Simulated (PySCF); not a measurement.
Gas-phase reaction: 2 ZrCl3OH + HO2 + HCl → 2 ZrCl2(OH)2 + 3 Cl

Computed with PySCF (xtb for GFN2) and rigid-rotor harmonic-oscillator thermochemistry at 1 bar. † marks an energy on the PBE0/def2-TZVP geometry and frequencies; other levels use their own. CCSD(T) freezes the core. Open shells (unrestricted): HO2 (multiplicity 2), Cl (multiplicity 2); the rest are closed-shell singlets. GFN2 has no spin-polarisation term. Spin-orbit splitting is ignored; it lowers the true energy and changes the entropy of Cl. B3LYP is the form with VWN-RPA correlation. Zr: scalar-relativistic def2 core potential, no spin-orbit coupling. ZrCl3OH, ZrCl2(OH)2: computed as isolated molecules; such fragments, hydroxides, amides, oligomers or adducts are transient or little studied in the gas. CCSD(T) isn't extrapolated to the basis-set limit.

```csv
level,"ΔH°(298 K), kJ"
B3LYP/def2-TZVP†,(withheld)
CCSD(T)/def2-SVP†,(withheld)
GFN2-xTB,214
HF/def2-TZVP†,24
M06-2X/def2-TZVP†,(withheld)
LDA/def2-TZVP†,329
ωB97X-V/def2-TZVP†,213
```

Complete the blanks.


- B3LYP/def2-TZVP†, ΔH°(298 K), kJ: 191
- CCSD(T)/def2-SVP†, ΔH°(298 K), kJ: 134
- M06-2X/def2-TZVP†, ΔH°(298 K), kJ: 197
